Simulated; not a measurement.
Planning a run of the program on MgCuAgGeTe4 (kesterite) (I-4). The input:

```yaml
crystal:
  lattice:
    - [-3.1237652734, 3.1237652734, 6.0162785508]
    - [3.1237652734, -3.1237652734, 6.0162785508]
    - [3.1237652734, 3.1237652734, -6.0162785508]
  atoms:
    - { symbol: Ag, position: [0.0, 0.0, 0.0] }
    - { symbol: Cu, position: [0.75, 0.25, 0.5] }
    - { symbol: Mg, position: [0.25, 0.75, 0.5] }
    - { symbol: Ge, position: [0.5, 0.5, 0.0] }
    - { symbol: Te, position: [0.1144949043, 0.5971407382, 0.9667954703] }
    - { symbol: Te, position: [0.4028592618, 0.3696547322, 0.5173541662] }
    - { symbol: Te, position: [0.6303452678, 0.147699434, 0.0332045297] }
    - { symbol: Te, position: [0.852300566, 0.8855050957, 0.4826458338] }
kpoints:
  mp_grid: { grid: [6, 6, 6] }
  band_path:
    path:
      - [0.0, 0.0, 0.0]
      - [0.0, 0.0, 0.5]
      - [0.25, 0.25, 0.25]
      - [0.0, 0.5, 0.0]
      - [0.5, 0.5, -0.5]
      - [0.3125, 0.6875, -0.3125]
      - [-0.3125, 0.3125, 0.3125]
      - [-0.125, 0.125, 0.5]
    npoints: 1
hamiltonian:
  xc: pbesol
scf:
  occupations: { method: fermi_dirac, width: 0.02 }
  n_extra_bands: 12
magnetization:
  noncollinear: true
  spin_orbit: true
output:
  eigenvalues: true
  forces: true
  stress: true
  write_density: true
  write_potential: true
  elf: true
  volumetric_format: npy
```

```sh
dft run input.yaml --threads 8 --pin off --max-ram 17510MiB --backend cpu --events-out ev --progress --plain --runs-dir out
```

**Question.** Estimate wall time and host memory on 8 threads of Arm Neoverse V2, shared host.

It took 95 s; on shared hardware allow 48 s to 3.2 min. Peak host memory was 5.4 GiB. The sizes that set the cost: 4605 plane waves a state, 36 irreducible k points and 12 SCF cycles.

[Paths, hosts, dates, memory and timing lines, banners, echoed tables and standing remarks are left out of the program output.]

[Logs are printed without paths, hosts, clocks, repeated set-up lines and the standing remarks that a program may print on its own settings, such as how far it seeks lower states.]

[Runs of the session that timed out or met a known fault of the program may be left out.]

[Cells called generated may have been cut or substituted from an entry of the Crystallography Open Database or the Materials Project.]

[Hosts, paths, dates, database ids (printed as entryN), source tags and the programs' standing remarks are cut or masked in the printed files.]
